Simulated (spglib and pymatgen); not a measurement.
Simulated powder pattern, Co Kα, λ = 1.79026 Å (kinematic, ideal powder, no thermal factors, no anomalous dispersion; the 14 strongest lines at most, above 1 %, up to 2θ = 90°):

```json
[
 {"2θ (°)": "14.59", "I/Imax (%)": "69"},
 {"2θ (°)": "15.90", "I/Imax (%)": "35"},
 {"2θ (°)": "20.70", "I/Imax (%)": "48"},
 {"2θ (°)": "21.94", "I/Imax (%)": "100"},
 {"2θ (°)": "28.85", "I/Imax (%)": "72"},
 {"2θ (°)": "29.08", "I/Imax (%)": "72"},
 {"2θ (°)": "29.42", "I/Imax (%)": "42"},
 {"2θ (°)": "30.46", "I/Imax (%)": "38"},
 {"2θ (°)": "30.87", "I/Imax (%)": "60"},
 {"2θ (°)": "31.43", "I/Imax (%)": "35"},
 {"2θ (°)": "32.59", "I/Imax (%)": "69"},
 {"2θ (°)": "36.25", "I/Imax (%)": "58"},
 {"2θ (°)": "37.01", "I/Imax (%)": "34"},
 {"2θ (°)": "42.00", "I/Imax (%)": "60"}
]
```

Q: Pick the candidate that matches the pattern.
A. Co2P2H4PbO10, P2₁/m (No. 11), a = 7.5739 Å, b = 6.3790 Å, c = 9.0429 Å, α = γ = 90.00°, β = 114.39°
B. KPH3O4F, P2₁/c (No. 14), a = 6.3768 Å, b = 7.4983 Å, c = 9.3719 Å, α = γ = 90.00°, β = 101.21°
C. KPHNO2, R-3, hexagonal axes (No. 148), a = b = 12.8986 Å, c = 10.2662 Å, α = β = 90.00°, γ = 120.00°
D. K2CoP4H8O16, P-1 (No. 2), a = 6.8006 Å, b = 7.3125 Å, c = 7.4696 Å, α = 80.11°, β = 72.53°, γ = 83.34°

A: D, K2CoP4H8O16, P-1 (No. 2), a = 6.8006 Å, b = 7.3125 Å, c = 7.4696 Å, α = 80.11°, β = 72.53°, γ = 83.34°

Other candidates: KPHNO2, DFT-relaxed, Materials Project mp-23942; KPH3O4F, DFT-relaxed, Materials Project mp-24214; Co2P2H4PbO10, DFT-relaxed, Materials Project mp-1201187.

The structure is the DFT-relaxed one (GGA, GGA+U or r2SCAN) of Materials Project entry mp-1195899. Worked out with spglib and pymatgen to 0.01 Å.
